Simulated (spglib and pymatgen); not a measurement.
The cell below is in an arbitrary setting: basis, origin, orientation and order of atoms are not standard.

```xyz
12
Lattice="-0.0457 -5.4067 0.4190 -5.4135 -2.1781 6.4007 -1.3799 -2.9862 -3.5890" Properties=species:S:1:pos:R:3 pbc="T T T"
O     -6.0135    -7.9530     2.7662
O     -2.6605    -5.3799     1.2380
O     -3.5595    -8.0411     1.8960
O     -2.0116    -6.8060    -0.6875
O     -4.1841    -3.7357     3.5983
O     -0.2065    -5.4681     0.3678
O     -1.9902    -4.2787    -0.8833
O     -4.2084    -6.6151     3.8215
P     -4.5235    -7.9422     3.0671
P     -1.6964    -5.4788     0.0669
Tl    -3.7999    -8.2036    -0.2275
Tl    -5.7939    -5.0962     4.5579
```

Find the space group, the conventional cell and the occupied Wyckoff positions.

Orthorhombic, point group mmm, Pearson symbol oS24; the primitive cell holds 12 atoms. Sites, in one of the equivalent choices of origin:

Space group Cmcm (No. 63); a = 5.4231 Å, b = 8.0871 Å, c = 7.1635 Å, α = β = γ = 90.00°

| atom | site | symmetry | x | y | z |
|---|---|---|---|---|---|
| Tl | 4a | 2/m.. | 0.0000 | 0.0000 | 0.0000 |
| P | 4c | m2m | 0.0000 | 0.3549 | 0.2500 |
| O | 8f | m.. | 0.0000 | 0.2580 | 0.0682 |
| O | 8g | ..m | 0.2337 | 0.4671 | 0.2500 |

The structure is the DFT-relaxed one (GGA, GGA+U or r2SCAN) of Materials Project entry mp-13676. (spglib and pymatgen; tolerance 0.01 Å.)
